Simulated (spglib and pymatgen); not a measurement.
Space group I4/mmm (No. 139); a = 4.170 Å, b = 4.170 Å, c = 9.579 Å, α = 90.00°, β = 90.00°, γ = 90.00°

| atom | site | symmetry | x | y | z |
|---|---|---|---|---|---|
| Dy | 2a | 4/mmm | 0.0000 | 0.0000 | 0.0000 |
| Si | 4e | 4mm | 0.0000 | 0.0000 | 0.3704 |
| Os | 4d | -4m2 | 0.0000 | 0.5000 | 0.2500 |

Task: Which lines does a powder of this crystal give with Cu Kα radiation (λ = 1.54184 Å)?

Result: Simulated powder pattern, Cu Kα, λ = 1.54184 Å (kinematic, ideal powder, no thermal factors, no anomalous dispersion; the 30 strongest lines at most, above 1 %, up to 2θ = 90°):

```csv
2θ (°),d (Å),I/Imax (%),hkl
18.52,4.790,21,(002)
23.27,3.823,15,(101)
30.31,2.948,6.6,(110)
35.41,2.535,15,(103)
35.76,2.511,100,(112)
37.56,2.395,18,(004)
43.40,2.085,36,(200)
47.57,1.912,7.7,(202)
49.00,1.859,11,(114)
49.82,1.830,4.2,(211)
52.57,1.741,4.4,(105)
57.21,1.610,7.5,(213)
58.72,1.572,20,(204)
63.06,1.474,12,(220)
66.34,1.409,3.0,(222)
66.61,1.404,18,(116)
70.47,1.336,3.7,(215)
71.56,1.319,1.3,(310)
74.45,1.274,1.7,(303)
74.66,1.271,25,(312)
74.92,1.268,1.9,(206)
75.77,1.255,9.7,(224)
80.16,1.197,3.1,(008)
83.74,1.155,4.9,(314)
86.51,1.125,1.1,(305)
```

Coordinates from mp-12088 of the Materials Project (computed, not measured). Worked out with spglib and pymatgen to 0.01 Å.
